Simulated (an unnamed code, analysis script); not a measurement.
# EuGe3Rh: anisotropy, cost against accuracy, part 2 of 3

Aim: the energy of EuGe3Rh against the direction of its moments, and how it hangs on mesh and method.

unnamed code; PBE, PAW set soft_1.

So far. Step 5 (Collinear start 4: antiferro q=(1/2,1/2,1/2) +-): It ends antiferromagnetic, with 6.69 μB on the largest site. Step 7 (Mesh refined): The run ends antiferromagnetic, with a net moment of 0 μB a cell.

## 8. Moments along [001], mesh 7×7×14

Level of this step: unnamed-code DFT on spinors with self-consistent spin-orbit coupling, moments typed along an axis; PBE, PAW set soft_1; PAW set soft_1 (unnamed code).

Spin–orbit coupling ties the moments to the lattice. One self-consistent run is made for each direction, alike in all else, and the energies are subtracted.

File input.yaml:

```yaml
crystal:
  lattice:
    - [-4.40983394, 4.40983394, 10.07000382]
    - [0.0, 0.0, 10.07000382]
    - [0.0, 4.40983394, 0.0]
  atoms:
    - { symbol: Eu, position: [0.0, 0.00195683, 0.0], spin: 6.69, spin_axis: [0.0, 0.0, 1.0] }
    - { symbol: Eu, position: [0.5, 0.00195683, 0.0], spin: 6.69, spin_axis: [0.0, 0.0, -1.0] }
    - { symbol: Ge, position: [0.5, 0.74426867, 0.5] }
    - { symbol: Ge, position: [0.0, 0.74426867, 0.5] }
    - { symbol: Ge, position: [0.0, 0.24426867, 0.5] }
    - { symbol: Ge, position: [0.5, 0.24426867, 0.5] }
    - { symbol: Ge, position: [0.0, 0.58653914, 0.0] }
    - { symbol: Ge, position: [0.5, 0.58653914, 0.0] }
    - { symbol: Rh, position: [0.0, 0.3487667, 0.0] }
    - { symbol: Rh, position: [0.5, 0.3487667, 0.0] }
kpoints:
  mp_grid: { grid: [7, 7, 14] }
hamiltonian:
  xc: pbe
  pseudopotentials: { kind: paw_fr, paw: { folder: soft_1 } }
scf:
  occupations: { method: fermi_dirac, width: 0.05 }
  max_iter: 120
  convergence: { dr2_threshold: 1.0e-08 }
  lower_state_search: "off"
basis:
  ecutwfc: 420.0
magnetization:
  noncollinear: true
  spin_orbit: true
output:
  hubbard: { sites: [{ species: Eu, l: f }, { species: Rh, l: d }] }
```

Started as:

```sh
$ dft run input.yaml --threads 16 --pin off --max-ram 102400MiB --backend cuda --events-out ev --progress --plain --runs-dir out
```

Numbers of over 12 decimals in the logs are rounded to 6 here.

What it wrote:

```text
[...]
Eu: projections on atomic orbitals take those of the free atom [Kr 4d10] 4f7 5s2 5p6 5d0 6s2, of charge +0.00 (hamiltonian.pseudopotentials.projection_atoms); the dataset's partial waves leave at most 1.0e-3 of an orbital's norm unspanned inside its sphere
[...]
Crystal: 10 atoms, lattice volume = 195.828 Å³
Basis set: ecut = 420 eV, 3865 PW (Γ), FFT grids on a1−a2−a3, a2, a3
Bands: 184, of which v1, the nominal top of the filled ones, is band 152 counted from 1 (151 counted from 0)
Symmetry: 8 space group operations + 8 with time reversal
[...]
k-points: 80 of 686 (time reversal used)
Projection manifold: j_resolved (fully-relativistic pseudo-atomic orbitals)
[...]
Starting moments: Σ|m| = 13.38 μB on 2 of 10 sites
[...]
SCF iter   1: F=—  HF=-56135.171581 eV  |F-HF|=—  |Δ(HF+E_count)|=         —  Δρ=3.16e-1  dr2=9.54e0  dr2_m=4.48e1  ethr=3.10e-3  |M|=2.04e-15 ∫|m|=1.46e1 μB  |m|>n=0.0e0 m-floor=0.0e0 τ_xc=0.0e0 mc-row=0.0e0  β_m=1.00  ⟨swp⟩=5.8  Hψ=61695  notcnv=0  defer=311
[...]
spin=Noncollinear: Kerker preconditioning applied to the charge; magnetization (m_x, m_y, m_z) channels mix plain (no charge-response kernel on spin).
SCF iter   2: F=—  HF=-56122.474312 eV  |F-HF|=—  |Δ(HF+E_count)|=    1.27e1  Δρ=4.96e-2  dr2=5.26e0  dr2_m=2.38e-1  ethr=3.10e-3  |M|=1.59e-15 ∫|m|=1.30e1 μB  |m|>n=1.9e-3 m-floor=1.9e-3 τ_xc=3.6e-2 mc-row=1.9e-3  β_m=0.30  ⟨swp⟩=3.0  Hψ=40114  notcnv=0  defer=1778
[...]
SCF iter   8: F=—  HF=-56138.498182 eV  |F-HF|=—  |Δ(HF+E_count)|=   5.19e-1  Δρ=9.37e-3  dr2=1.38e-1  dr2_m=3.94e-2  ethr=2.00e-5  |M|=1.65e-15 ∫|m|=1.36e1 μB  |m|>n=0.0e0 m-floor=0.0e0 τ_xc=2.8e-3 mc-row=0.0e0  β_m=0.30  ⟨swp⟩=3.2  Hψ=25724  notcnv=0  defer=1600
[...]
SCF 1 converged in 19 iterations: F = -56138.924528 eV  dr2 = 6.39e-9
[...]
SCF converged after 19 iterations
[...]
--- Occupation matrices: 4 shells (Löwdin-built; ε = 2.00e-2, provisional) ---
  Eu0 f_4F: site group C4v (4mm)
  Eu0 f_4F spinor Tr n = 6.7505  λ = 0.004 0.004 0.006 0.006 0.007 0.007 0.008 0.892 0.930 0.952 0.972 0.983 0.989 0.991  [7× xz2 0.14 E3/2(0.57) | x(x2-3y2) 0.49 E1/2(1.00) | xyz 0.54 E3/2(1.00) | z3 1.00 E1/2(1.00) | 4× xz2 0.25 E3/2(0.75)]
  Eu1 f_4F: site group C4v (4mm)
[...]
Rh8 d_4D: site group C4v (4mm)
  Rh8 d_4D spinor Tr n = 8.3589  λ = 0.769 0.773 0.819 0.835 0.836 0.840 0.854 0.861 0.883 0.889  [2× x2-y2 0.98 E3/2(1.00) | 6× z2 0.33 E1/2(0.67) | 2× xy 0.96 E3/2(1.00)]
  Rh9 d_4D: site group C4v (4mm)
[...]
Tr n, λ and their labels are of the run-group-symmetrised matrices; stabiliser: 16 of 32 elements of G0×{1,Θ} (closed), max defect 3.7e-15 at τ = 4.2e-3
```

The job ended after 8.2 s (1 × NVIDIA GB200 with 16 threads of Arm Neoverse V2, shared host; peak memory 3.6 GiB).

It ends antiferromagnetic, with 6.62 μB on the largest site. The orbital moment of Eu no. 1 has a size of 0.38 μB.

Orbital moment of the d or f shell by atom:

| atom | x (μB) | y (μB) | z (μB) | size |
| --- | --- | --- | --- | --- |
| Eu1 | 0.000 | 0.000 | -0.377 | 0.377 |
| Eu2 | 0.000 | 0.000 | 0.377 | 0.377 |
| Rh9 | 0.000 | 0.000 | 0.001 | 0.001 |
| Rh10 | 0.000 | 0.000 | -0.001 | 0.001 |

## 9. Moments along [100], mesh 7×7×14

input.yaml: that of step 8 with these lines changed.

```diff
@@ -6,4 +6,4 @@
   atoms:
-    - { symbol: Eu, position: [0.0, 0.00195683, 0.0], spin: 6.69, spin_axis: [0.0, 0.0, 1.0] }
-    - { symbol: Eu, position: [0.5, 0.00195683, 0.0], spin: 6.69, spin_axis: [0.0, 0.0, -1.0] }
+    - { symbol: Eu, position: [0.0, 0.00195683, 0.0], spin: 6.69, spin_axis: [1.0, 0.0, 0.0] }
+    - { symbol: Eu, position: [0.5, 0.00195683, 0.0], spin: 6.69, spin_axis: [-1.0, 0.0, 0.0] }
     - { symbol: Ge, position: [0.5, 0.74426867, 0.5] }
```

What it wrote:

```text
[...]
Crystal: 10 atoms, lattice volume = 195.828 Å³
Basis set: ecut = 420 eV, 3865 PW (Γ), FFT grids on a1−a2−a3, a2, a3
Bands: 184, of which v1, the nominal top of the filled ones, is band 152 counted from 1 (151 counted from 0)
Symmetry: 4 space group operations + 4 with time reversal
[...]
k-points: 128 of 686 (time reversal used)
Projection manifold: j_resolved (fully-relativistic pseudo-atomic orbitals)
[...]
SCF converged after 19 iterations
[...]
--- Occupation matrices: 4 shells (Löwdin-built; ε = 2.00e-2, provisional) ---
  Eu0 f_4F: site group C4v (4mm)
  Eu0 f_4F spinor Tr n = 6.7508  λ = 0.004 0.004 0.006 0.006 0.006 0.007 0.008 0.895 0.932 0.949 0.974 0.978 0.989 0.992  [7× xz2 0.14 E3/2(0.56) | z3 0.54 E1/2(0.71) | 2× y(3x2-y2) 0.25 E3/2(0.72) | 4× xz2 0.20 E3/2(0.59)]
  Eu1 f_4F: site group C4v (4mm)
[...]
Rh8 d_4D: site group C4v (4mm)
[...]
Rh9 d_4D: site group C4v (4mm)
[...]
```

Wall time 11 s (1 × NVIDIA GB200 with 16 threads); peak memory 4.5 GiB.

It ends antiferromagnetic, with 6.62 μB on the largest site, 1.15 meV from the first direction. The orbital moment of Eu no. 1 has a size of 0.37 μB.

## 10. Moments along [110], mesh 7×7×14

input.yaml: that of step 9 with these lines changed.

```diff
@@ -6,4 +6,4 @@
   atoms:
-    - { symbol: Eu, position: [0.0, 0.00195683, 0.0], spin: 6.69, spin_axis: [1.0, 0.0, 0.0] }
-    - { symbol: Eu, position: [0.5, 0.00195683, 0.0], spin: 6.69, spin_axis: [-1.0, 0.0, 0.0] }
+    - { symbol: Eu, position: [0.0, 0.00195683, 0.0], spin: 6.69, spin_axis: [0.707107, 0.707107, 0.0] }
+    - { symbol: Eu, position: [0.5, 0.00195683, 0.0], spin: 6.69, spin_axis: [-0.707107, -0.707107, 0.0] }
     - { symbol: Ge, position: [0.5, 0.74426867, 0.5] }
```

What it wrote:

```text
[...]
Crystal: 10 atoms, lattice volume = 195.828 Å³
Basis set: ecut = 420 eV, 3865 PW (Γ), FFT grids on a1−a2−a3, a2, a3
Bands: 184, of which v1, the nominal top of the filled ones, is band 152 counted from 1 (151 counted from 0)
Symmetry: 4 space group operations + 4 with time reversal
[...]
k-points: 128 of 686 (time reversal used)
Projection manifold: j_resolved (fully-relativistic pseudo-atomic orbitals)
[...]
SCF converged after 20 iterations
[...]
--- Occupation matrices: 4 shells (Löwdin-built; ε = 2.00e-2, provisional) ---
  Eu0 f_4F: site group C4v (4mm)
  Eu0 f_4F spinor Tr n = 6.7509  λ = 0.004 0.004 0.006 0.006 0.006 0.007 0.008 0.889 0.943 0.951 0.965 0.978 0.991 0.991  [7× x(x2-3y2) 0.14 E3/2(0.56) | z3 0.45 E1/2(0.65) | 6× z(x2-y2) 0.17 E3/2(0.62)]
  Eu1 f_4F: site group C4v (4mm)
[...]
Rh8 d_4D: site group C4v (4mm)
[...]
Rh9 d_4D: site group C4v (4mm)
[...]
```

Elapsed: 16 s, on 1 × NVIDIA GB200 with 16 threads; peak memory 4.6 GiB.

It ends antiferromagnetic, with 6.62 μB on the largest site, 1.36 meV from the first direction. The orbital moment of Eu no. 1 has a size of 0.37 μB.

For the largest orbital moment of the d or f shell, step 8 gave 0.377 μB; this run, with direction [110], gives 0.366 μB (-3 %).

## 11. Moments along [001], mesh 12×12×12

The anisotropy is a small difference of large sums over k, so the mesh is changed to 12×12×12.

input.yaml, the sections that differ from step 10:

```yaml
crystal:
  lattice:
    - [-4.40983394, 4.40983394, 10.07000382]
    - [0.0, 0.0, 10.07000382]
    - [0.0, 4.40983394, 0.0]
  atoms:
    - { symbol: Eu, position: [0.0, 0.00195683, 0.0], spin: 6.69, spin_axis: [0.0, 0.0, 1.0] }
    - { symbol: Eu, position: [0.5, 0.00195683, 0.0], spin: 6.69, spin_axis: [0.0, 0.0, -1.0] }
    - { symbol: Ge, position: [0.5, 0.74426867, 0.5] }
    - { symbol: Ge, position: [0.0, 0.74426867, 0.5] }
    - { symbol: Ge, position: [0.0, 0.24426867, 0.5] }
    - { symbol: Ge, position: [0.5, 0.24426867, 0.5] }
    - { symbol: Ge, position: [0.0, 0.58653914, 0.0] }
    - { symbol: Ge, position: [0.5, 0.58653914, 0.0] }
    - { symbol: Rh, position: [0.0, 0.3487667, 0.0] }
    - { symbol: Rh, position: [0.5, 0.3487667, 0.0] }
kpoints:
  mp_grid: { grid: [12, 12, 12] }
# hamiltonian, scf, basis, magnetization, output: as in step 10
```

What it wrote:

```text
[...]
Crystal: 10 atoms, lattice volume = 195.828 Å³
Basis set: ecut = 420 eV, 3865 PW (Γ), FFT grids on a1−a2−a3, a2, a3
Bands: 184, of which v1, the nominal top of the filled ones, is band 152 counted from 1 (151 counted from 0)
Symmetry: 8 space group operations + 8 with time reversal
[...]
k-points: 196 of 1728 (time reversal used)
Projection manifold: j_resolved (fully-relativistic pseudo-atomic orbitals)
[...]
SCF 1 converged in 20 iterations: F = -56138.926832 eV  dr2 = 4.55e-10
[...]
SCF converged after 20 iterations
[...]
--- Occupation matrices: 4 shells (Löwdin-built; ε = 2.00e-2, provisional) ---
  Eu0 f_4F: site group C4v (4mm)
[...]
Eu1 f_4F: site group C4v (4mm)
[...]
Rh8 d_4D: site group C4v (4mm)
[...]
Rh9 d_4D: site group C4v (4mm)
[...]
```

Run time: 24 s. Hardware: 1 × NVIDIA GB200 with 16 threads; peak memory 6.1 GiB.

It ends antiferromagnetic, with 6.62 μB on the largest site. The orbital moment of Eu no. 1 has a size of 0.38 μB.

## 12. Moments 45 degrees from [001], mesh 12×12×12

input.yaml: that of step 11 with these lines changed.

```diff
@@ -6,4 +6,4 @@
   atoms:
-    - { symbol: Eu, position: [0.0, 0.00195683, 0.0], spin: 6.69, spin_axis: [0.0, 0.0, 1.0] }
-    - { symbol: Eu, position: [0.5, 0.00195683, 0.0], spin: 6.69, spin_axis: [0.0, 0.0, -1.0] }
+    - { symbol: Eu, position: [0.0, 0.00195683, 0.0], spin: 6.69, spin_axis: [0.707107, 0.0, 0.707107] }
+    - { symbol: Eu, position: [0.5, 0.00195683, 0.0], spin: 6.69, spin_axis: [-0.707107, 0.0, -0.707107] }
     - { symbol: Ge, position: [0.5, 0.74426867, 0.5] }
```

What it wrote:

```text
basis.fft_grid_basis auto: the FFT boxes are laid along the combinations [[1, -1, -1], [0, 1, 0], [0, 0, 1]] of the cell's own vectors, 4.410, 10.070 and 4.410 Å long. The dense box has 30×72×30 points. Along the cell's own vectors, as sized, it would have 80×72×30, 2.67 times as many. basis.fft_grid_basis: typed keeps the cell's own vectors: state it where this run's energies or levels are differenced outside the engine with another run's, or held beside a run that keeps those vectors.
[...]
SCF iter  49: F=—  HF=-56138.929926 eV  |F-HF|=—  |Δ(HF+E_count)|=         —  Δρ=2.56e-3  dr2=9.38e-3  dr2_m=2.72e-3  ethr=9.49e-12  |M|=7.92e-16 ∫|m|=1.37e1 μB  |m|>n=0.0e0 m-floor=0.0e0 τ_xc=1.1e-3 mc-row=0.0e0  ⟨swp⟩=10.0  Hψ=906036  notcnv=0
[...]
SCF iter  50: F=—  HF=-56138.929839 eV  |F-HF|=—  |Δ(HF+E_count)|=         —  Δρ=2.25e-3  dr2=3.94e-3  dr2_m=2.28e-3  ethr=9.49e-12  |M|=1.24e-15 ∫|m|=1.37e1 μB  |m|>n=0.0e0 m-floor=0.0e0 τ_xc=1.1e-3 mc-row=0.0e0  ⟨swp⟩=10.2  Hψ=961291  notcnv=0
[...]
Error: SIGINT received: cancelled by the caller after 50 completed SCF iterations
```

Run time: 4.9 min. Hardware: 1 × NVIDIA GB200 with 16 threads; peak memory 26 GiB.

The run was cut off at the time left to it in the session, and no result is taken from it.

## 13. Force theorem on 12×12×12

The force theorem adds spin–orbit coupling to the states of one collinear run, with charge and longitudinal magnetisation frozen, and gives all directions at once.

File input.yaml:

```yaml
crystal:
  lattice:
    - [-4.40983394, 4.40983394, 10.07000382]
    - [0.0, 0.0, 10.07000382]
    - [0.0, 4.40983394, 0.0]
  atoms:
    - { symbol: Eu, position: [0.0, 0.00195683, 0.0], spin: 6.69 }
    - { symbol: Eu, position: [0.5, 0.00195683, 0.0], spin: -6.69 }
    - { symbol: Ge, position: [0.5, 0.74426867, 0.5] }
    - { symbol: Ge, position: [0.0, 0.74426867, 0.5] }
    - { symbol: Ge, position: [0.0, 0.24426867, 0.5] }
    - { symbol: Ge, position: [0.5, 0.24426867, 0.5] }
    - { symbol: Ge, position: [0.0, 0.58653914, 0.0] }
    - { symbol: Ge, position: [0.5, 0.58653914, 0.0] }
    - { symbol: Rh, position: [0.0, 0.3487667, 0.0] }
    - { symbol: Rh, position: [0.5, 0.3487667, 0.0] }
magnetization:
  spin_polarized: true
kpoints:
  mp_grid: { grid: [12, 12, 12] }
hamiltonian:
  xc: pbe
  pseudopotentials: { kind: paw, paw: { folder: soft_1 } }
scf:
  occupations: { method: fermi_dirac, width: 0.05 }
  max_iter: 120
  convergence: { dr2_threshold: 1.0e-08 }
  lower_state_search: "off"
basis:
  ecutwfc: 420.0
output:
  eigenstates:
    nscf_kmesh: { grid: [12, 12, 12] }
    top_band: c129
    magnetocrystalline_anisotropy:
      directions:
        - [0.0, 0.0, 1.0]
        - [1.0, 0.0, 0.0]
        - [0.707107, 0.707107, 0.0]
        - [0.707107, 0.0, 0.707107]
checkpoint:
  read: start
```

What it wrote:

```text
[...]
Crystal: 10 atoms, lattice volume = 195.828 Å³
Basis set: ecut = 420 eV, 3865 PW (Γ), FFT grids on a1−a2−a3, a2, a3
Bands: 100, of which v1, the nominal top of the filled ones, is band 76 counted from 1 (75 counted from 0)
Symmetry: 8 space group operations
[...]
k-points: 196 of 1728 (time reversal used)
[...]
Stability of the state it starts from, as read at its close in the collinear treatment: not read negative (Ritz values of 1 − χ₀K, real part plus size of imaginary part, from 1.1 to 1.1, by its mixing steps under the symmetry group of the SCF that read it); its run was given moments
[...]
SCF iter   1: F=—  HF=-56116.153771 eV  |F-HF|=—  |Δ(HF+E_count)|=         —  Δρ=7.64e-7 (↑7.64e-7 ↓5.86e-7)  dr2=4.04e-9  dr2_m=1.98e-10  M=-0.000 μB ∫|m|=13.881 μB  β_m=0.30  ethr=1.35e-7  ⟨swp⟩=3.2  Hψ=251532  notcnv=0
eigensolver tolerance schedule: the retry pair's looser diagonalisation over-reported the residual by 50776.64 of it (diagonalisation noise at an unbounded share of the residual, at the tolerance the schedule requests for it); recorded, not acted on — ethr = c·dr2/N_el stays at c = 1.0e-1
[...]
SCF iter   2: F=—  HF=-56116.154301 eV  |F-HF|=—  |Δ(HF+E_count)|=   5.31e-4  Δρ=2.02e-6 (↑5.63e-7 ↓2.02e-6)  dr2=9.74e-9  dr2_m=2.12e-9  M=0.000 μB ∫|m|=13.881 μB  β_m=0.30  ethr=2.66e-12  ⟨swp⟩=7.9  Hψ=180503  notcnv=0
[...]
SCF iter   5: F=-56116.154301 eV  HF=-56116.154301 eV  |F-HF|=4.29e-10  |Δ(HF+E_count)|=  9.60e-10  Δρ=3.16e-7 (↑3.16e-7 ↓2.38e-7)  dr2=9.19e-10  dr2_m=4.10e-11  M=-0.000 μB ∫|m|=13.881 μB  ethr=2.66e-12  ⟨swp⟩=1.5  Hψ=88622  notcnv=0
SCF 1 converged in 5 iterations: F = -56116.154301 eV  dr2 = 9.19e-10
[...]
NSCF: frozen V_eff on 196 k-points
Magnetocrystalline anisotropy: 0 of 196 k-points coupled
Magnetocrystalline anisotropy: 196 of 196 k-points coupled
SCF converged after 5 iterations
Magnetization: -0.0000 μB (76.0000 up, 76.0000 down)
Absolute magnetization: 13.8843 μB (∫|ρ↑−ρ↓|, with the PAW one-centre terms)
[...]
Per-site moments (μB) at R_I (Å): [(6.686358, 1.333389), (-6.686361, 1.333389), (-0.00648605, 1.007800), (0.00648605, 1.007800), (-0.00648605, 1.007800), (0.00648605, 1.007800), (0.0039018, 0.987677), (-0.00390179, 0.987677), (-0.00583031, 0.987677), (0.00583036, 0.987677)]
Free energy (F): -56116.154301 eV
[...]
Internal energy: -56116.102179 eV  (E = F + TS)
E sigma→0 (E₀):  -56116.128240 eV
Entropy (-TS):   -0.052123 eV (-5.212 meV/atom)
Fermi energy:    13.363355 eV
[...]
--- Band table (eV; the first three rows and the last of 392) ---
[...]
```

Run time: 36 s. Hardware: 1 × NVIDIA GB200 with 16 threads; peak memory 4.1 GiB; 7.4 min of CPU time.

magnetocrystalline_anisotropy.tsv, one line in 2:

```text
# direction_x	direction_y	direction_z	energy_mev	energy_tetrahedra_mev	beyond_first_order_mev	atom_0_mev	atom_1_mev	atom_2_mev	atom_3_mev	atom_4_mev	atom_5_mev	atom_6_mev	atom_7_mev	atom_8_mev	atom_9_mev	spread_mev	spread_tetrahedra_mev	orbital_0_along_direction_mub	orbital_1_along_direction_mub	orbital_2_along_direction_mub	orbital_3_along_direction_mub	orbital_4_along_direction_mub	orbital_5_along_direction_mub	orbital_6_along_direction_mub	orbital_7_along_direction_mub	orbital_8_along_direction_mub	orbital_9_along_direction_mub
# format = dft-magnetocrystalline-anisotropy/3
# nscf_kmesh_grid = 12 12 12
# nscf_kmesh_shift = 0 0 0
# n_bands = 205
# occupation_method = fermi_dirac
# smearing_width_ev = 0.05
# xc_rung = gga
# a1_ang = -4.40983 4.40983 10.07
# a2_ang = 0 0 10.07
# a3_ang = 0 4.40983 0
# atom = 0 Eu 0 0.00195683 0
# atom = 1 Eu 0.5 0.00195683 0
# atom = 3 Ge 0 0.744269 0.5
# atom = 5 Ge 0.5 0.244269 0.5
# atom = 7 Ge 0.5 0.586539 0
# atom = 9 Rh 0.5 0.348767 0
# kernel_scale = 1.01523
# bands_end_over_fermi_ev = 32.4418
# easy_direction_tetrahedra = 0
1	0	0	2.22128	1.60064	0.0357519	0.979071	0.979059	-0.00343681	-0.00343622	-0.00481233	-0.0048119	-0.0743571	-0.0743565	0.213706	0.213706	2.22726	6.04273	-0.623797	0.623786	0.000384534	-0.000384533	0.000278985	-0.000278985	-0.00099576	0.000995757	-0.00410916	0.00410921
0.707107	0	0.707107	1.31908	1.00304	0.0370916	0.670362	0.67038	-0.00106259	-0.00106223	-0.00403646	-0.00403641	-0.034948	-0.0349476	0.100872	0.100872	1.1323	3.32203	-0.630777	0.630765	0.00068048	-0.00068048	0.000720361	-0.00072036	-0.000460929	0.000460917	-0.00174846	0.00174851
```

(Continued in part 3 of 3.)

[Logs and program files are shortened in this print: banners, set-up blocks, solver, clock and traceback lines can be left out without a mark of their own.]

[Logs are printed without paths, hosts, clocks, repeated set-up lines and the standing remarks that a program may print on its own settings, such as how far it seeks lower states.]

[Hosts, paths, dates, database ids (printed as entryN), source tags and the programs' standing remarks are cut or masked in the printed files.]
